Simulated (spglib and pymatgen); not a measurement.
**Dy₅(In₂Pd)₂ structure problem**

This cell was written in a non-standard basis with a shifted origin.

```
Dy5(In2Pd)2
1.0
   -8.03825    18.18332     3.63228
    0.00000     0.00000     3.63228
    0.00000    18.18332     0.00000
Dy In Pd
10 8 4
Direct
  0.95621   0.17038   0.33494
  0.57289   0.55370   0.63520
  0.31557   0.81102   0.61223
  0.18957   0.93702   0.93546
  0.45621   0.67038   0.16882
  0.07289   0.05370   0.63520
  0.33021   0.79638   0.09759
  0.83021   0.29638   0.65817
  0.68957   0.43702   0.10158
  0.81557   0.31102   0.17281
  0.99551   0.63108   0.86246
  0.65027   0.97632   0.70770
  0.78306   0.84353   0.85623
  0.15027   0.47632   0.40794
  0.36272   0.26387   0.41417
  0.86272   0.76387   0.27657
  0.28306   0.34353   0.99383
  0.49551   0.13108   0.56270
  0.54586   0.08073   0.96669
  0.04586   0.58073   0.35777
  0.09992   0.52667   0.91263
  0.59992   0.02667   0.30371
```

Q: What is the symmetry of this crystal? Give space group, standard cell and sites.

A: Orthorhombic, point group mmm, Pearson symbol oP22; the primitive cell holds 22 atoms. Sites, in one of the equivalent choices of origin:

Space group Pbam (No. 55); a = 8.0382 Å, b = 18.1833 Å, c = 3.6323 Å, α = β = γ = 90.00°

```
atom  site  symmetry       x       y       z
----  ----  --------  ------  ------  ------
Dy      2a     ..2/m  0.0000  0.0000  0.0000
Dy      4g       ..m  0.2427  0.2197  0.0000
Dy      4g       ..m  0.1167  0.4169  0.0000
In      4h       ..m  0.2898  0.0688  0.5000
In      4h       ..m  0.4226  0.3501  0.5000
Pd      4h       ..m  0.0270  0.3045  0.5000
```

Structure: Materials Project mp-1191956, relaxed with DFT. Analysis: spglib and pymatgen, 0.01 Å.
